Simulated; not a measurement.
Input and output of a self-consistent single point for the (001) slab of PbO (cut from a parent of space group no. 129; 8 atoms in the cell) (unnamed code)

Method: PBE, PAW files (plane waves; the unnamed code).

Input:

Input for the unnamed code:
```yaml
# PbO
crystal:
  lattice:
    - [3.991940, 0.000000, 0.000000]
    - [0.000000, 3.991940, 0.000000]
    - [0.000000, 0.000000, 21.401520]
  atoms:
    - { symbol: Pb, position: [0.500000, 0.000000, 0.327080] }
    - { symbol: Pb, position: [0.000000, 0.500000, 0.437656] }
    - { symbol: O, position: [0.500000, 0.500000, 0.382366] }
    - { symbol: O, position: [0.000000, 0.000000, 0.382366] }
    - { symbol: Pb, position: [0.500000, 0.000000, 0.562344] }
    - { symbol: Pb, position: [0.000000, 0.500000, 0.672920] }
    - { symbol: O, position: [0.500000, 0.500000, 0.617634] }
    - { symbol: O, position: [0.000000, 0.000000, 0.617634] }
basis:
  ecutwfc: 420.0
kpoints:
  mp_grid:
    grid: [6, 6, 1]
hamiltonian:
  xc: pbe
  pseudopotentials:
    paw: { folder: ./paw }
    kind: paw
scf:
  occupations:
    method: fermi_dirac
    width: 0.02
output:
  forces: true
  eigenvalues: true
  stress: true
```

Output, abridged:

```
WARN dft: RAYON_NUM_THREADS=1 ignored (pool sized by the plan → 1); use --threads N
Pseudopotentials: kind: paw
Pseudopotential: Pb, paw, valence charge 14
Pseudopotential: O, paw, valence charge 6
Crystal: 8 atoms, lattice volume = 341.046 Å³
Basis set: ecut = 420 eV, 6695 PW (Γ), exchange–correlation on 54×54×288 points (8 copies of the dense FFT grid, shifted against one another)
Bands: 48, of which v1, the nominal top of the filled ones, is band 40 counted from 1 (39 counted from 0)
Symmetry: 16 space group operations
Space group: P4/nmm (ITA 129), of the structure as read, at distance tolerance 7.0e-5 Å
k-points: 10 of 36
Initial density: superposition of atomic densities (neutral atoms: chi_scale 0, normalization atom)
Initial wavefunctions: pseudopotential atomic-orbital guess
Eigensolver: davidson
Functional: x = pbe(κ = 0.804, μ = 0.2195149727645171), c = pbe(β = 0.06672455060314922)
SCF iter   1: F=—  HF=-49913.592670 eV  |F-HF|=—  |Δ(HF+E_count)|=         —  Δρ=9.65e-2  dr2=4.03e1  ethr=3.10e-3  ⟨swp⟩=7.2  Hψ=2196  notcnv=0
all-band conjugate gradients solve this SCF's bands
preconditioner: auto → Resta (q_TF=auto, 2.143 Å⁻¹)
SCF iter   2: F=—  HF=-49906.193657 eV  |F-HF|=—  |Δ(HF+E_count)|=    7.40e0  Δρ=7.14e-2  dr2=1.28e1  ethr=3.10e-3  ⟨swp⟩=4.8  Hψ=1270  notcnv=0  defer=29
SCF iter   3: F=—  HF=-49903.966872 eV  |F-HF|=—  |Δ(HF+E_count)|=    2.23e0  Δρ=1.48e-2  dr2=8.60e-1  ethr=3.10e-3  ⟨swp⟩=3.3  Hψ=1068  notcnv=0  defer=29
SCF iter   4: F=—  HF=-49903.998314 eV  |F-HF|=—  |Δ(HF+E_count)|=   3.14e-2  Δρ=1.09e-2  dr2=9.91e-1  ethr=1.08e-3  ⟨swp⟩=4.2  Hψ=905  notcnv=0  defer=24
SCF iter   5: F=—  HF=-49903.860010 eV  |F-HF|=—  |Δ(HF+E_count)|=   1.38e-1  Δρ=5.88e-3  dr2=2.37e-1  ethr=1.08e-3  ⟨swp⟩=3.2  Hψ=600  notcnv=0  defer=24
SCF iter   6: F=—  HF=-49903.815729 eV  |F-HF|=—  |Δ(HF+E_count)|=   4.43e-2  Δρ=1.70e-3  dr2=2.02e-2  ethr=2.97e-4  ⟨swp⟩=2.8  Hψ=643  notcnv=0  defer=25
SCF iter   7: F=—  HF=-49903.812840 eV  |F-HF|=—  |Δ(HF+E_count)|=   2.89e-3  Δρ=7.13e-4  dr2=3.21e-3  ethr=2.52e-5  ⟨swp⟩=3.1  Hψ=754  notcnv=0  defer=29
SCF iter   8: F=—  HF=-49903.812256 eV  |F-HF|=—  |Δ(HF+E_count)|=   5.83e-4  Δρ=1.60e-4  dr2=1.65e-4  ethr=4.01e-6  ⟨swp⟩=2.0  Hψ=583  notcnv=0  defer=29
SCF iter   9: F=—  HF=-49903.812221 eV  |F-HF|=—  |Δ(HF+E_count)|=   3.54e-5  Δρ=2.75e-5  dr2=4.87e-6  ethr=2.07e-7  ⟨swp⟩=2.0  Hψ=703  notcnv=0  defer=29
SCF iter  10: F=—  HF=-49903.812436 eV  |F-HF|=—  |Δ(HF+E_count)|=   2.15e-4  Δρ=2.70e-6  dr2=2.76e-8  ethr=1.25e-10  ⟨swp⟩=14.6  Hψ=3358  notcnv=0
SCF iter  11: F=-49903.812436 eV  HF=-49903.812436 eV  |F-HF|=4.29e-10  |Δ(HF+E_count)|=   4.85e-9  Δρ=5.78e-7  dr2=1.51e-9  ethr=3.45e-11  ⟨swp⟩=2.5  Hψ=1775  notcnv=0
SCF 1 converged in 11 iterations: F = -49903.812436 eV  dr2 = 1.51e-9
SCF converged after 11 iterations
Free energy (F): -49903.812436 eV
Harris-Foulkes:  -49903.812436 eV  (|F-HF|=4.29e-10)
Internal energy: -49903.812436 eV  (E = F + TS)
E sigma→0 (E₀):  -49903.812436 eV
Fermi energy:    2.690568 eV
--- Per-component energies (eV) ---
  E_band       = -736.513134
  E_kinetic    = 1847.063398
  E_local      = -46331.274525  (includes V_loc(G=0)·N_el)
  E_nonlocal   = 1436.543322
  E_hartree    = 22241.164516
  E_xc         = -1108.236875
  E_vxc        = -915.508548  (∫ρ·V_xc dr)
  E_paw        = -42226.498818  (= ΣΔE_a)
  E_vpaw       = -1255.671853  (= ΣTr[D̂ρ^β])
  E_aug_tail   = 0.002953  (compensation charges beyond the density's cutoff)
  E_ewald      = 14237.423593
  E_smearing   = -0.000000  (= −TS)
  E_closure    = -0.000000  (closes the sum)
  Σ components = -49903.812436   (vs F -49903.812436, Δ=0.00e0)
--- Forces (eV/Å), atoms counted from 1 ---
  atom   1  Pb     0.00000000     0.00000000    -0.50454880
  atom   2  Pb     0.00000000     0.00000000     0.34029576
  atom   3  O      0.00000000     0.00000000    -0.01174312
  atom   4  O      0.00000000     0.00000000    -0.01174312
  atom   5  Pb     0.00000000     0.00000000    -0.34029576
  atom   6  Pb     0.00000000     0.00000000     0.50454880
  atom   7  O      0.00000000     0.00000000     0.01174312
  atom   8  O      0.00000000     0.00000000     0.01174312
  max |Σ_I F_I| component: 2.78e-17 eV/Å
--- Stress (GPa, compression-positive) ---
        1.735904       0.000000       0.000000
        0.000000       1.735904       0.000000
        0.000000       0.000000       1.382915
  P = ⅓ Tr σ = 1.6182 GPa (16.182 kbar)
  The stress holds the Pulay correction. Without it, at fixed plane waves, as pw.x and ABINIT print it: P = 1.5278 GPa
--- Band table (eV; the first three rows and the last of 10) ---
  k-point 0: bands = ["-16.4478", "-16.4365", "-15.9380", "-15.9306", "-14.0992", "-14.0992", "-14.0704", "-14.0704", "-14.0593", "-14.0439", "-14.0385", "-14.0143", "-13.9542", "-13.9397", "-13.9317", "-13.9317", "-13.9018", "-13.9018", "-13.8948", [...]
  k-point 1: bands = ["-16.3931", "-16.3860", "-15.9568", "-15.9519", "-14.0914", "-14.0840", "-14.0734", "-14.0595", "-14.0390", "-14.0262", "-14.0207", "-13.9961", "-13.9831", "-13.9701", "-13.9290", "-13.9100", "-13.9030", "-13.9024", "-13.8769", [...]
  k-point 2: bands = ["-16.2660", "-16.2648", "-16.0206", "-16.0197", "-14.0757", "-14.0714", "-14.0470", "-14.0334", "-14.0292", "-14.0049", "-14.0005", "-13.9959", "-13.9681", "-13.9457", "-13.9122", "-13.9058", "-13.8990", "-13.8948", "-13.8732", [...]
  k-point 9: bands = ["-16.0928", "-16.0928", "-16.0923", "-16.0923", "-14.0143", "-14.0143", "-13.9930", "-13.9930", "-13.9280", "-13.9280", "-13.9265", "-13.9265", "-13.9215", "-13.9215", "-13.8997", "-13.8997", "-13.8851", "-13.8851", "-13.8761", [...]
```

The run converged in 11 iterations.

The starting cell has typed, rounded lattice constants, without a prior relaxation at this level. The slab is cut from that crystal, and its faces are unrelaxed. Its lattice was rescaled by up to half a per cent. Spin-orbit coupling is off. Spin polarisation is off, though cut faces can carry moments; a gap of a slab can lie between surface states.
